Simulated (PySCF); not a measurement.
Gas-phase reaction: GeF₄ + 2 GeCl₃ ⇌ 3 GeCl₂ + 2 F₂

Computed with PySCF (xtb for GFN2) and rigid-rotor harmonic-oscillator thermochemistry at 1 bar. † marks an energy on the PBE0/def2-TZVP geometry and frequencies; other levels use their own. MP2 and CCSD(T) freeze the core. Open shells (unrestricted): GeCl₃ (multiplicity 2); the rest are closed-shell singlets. GFN2 has no spin-polarisation term. Ge: all electrons, no relativistic terms. GeCl₃: computed as isolated molecules; such fragments, hydroxides, amides, oligomers or adducts are transient or little studied in the gas. MP2 isn't extrapolated to the basis-set limit; its ΔH°(298 K) is 1297.9 kJ in def2-SVP and 1314.5 kJ in def2-TZVPP. CCSD(T) isn't extrapolated to the basis-set limit. The harmonic model lacks anharmonicity and excited electronic states, which grow with temperature; levels with a mode under 35 cm⁻¹ are left out.

```csv
level,"ΔE electronic, kJ","ΔH°(298 K), kJ","ΔS°(298 K), J/K","ΔG°(600 K), kJ"
CCSD(T)/def2-SVP†,1200,1190,315,1003
GFN2-xTB,742,733,281,567
HF/def2-TZVP†,1377,1367,315,1180
MP2/def2-SVP†,1309,1298,315,1111
PBE/def2-TZVP†,1106,1095,315,908
PBE0/def2-QZVP†,1208,1197,315,1010
LDA/def2-TZVP†,1202,1191,315,1004
ωB97X-V/def2-TZVP†,1221,1210,315,1023
```
ΔH° is lowest at GFN2-xTB and highest at HF/def2-TZVP†. No reference value is set beside these.
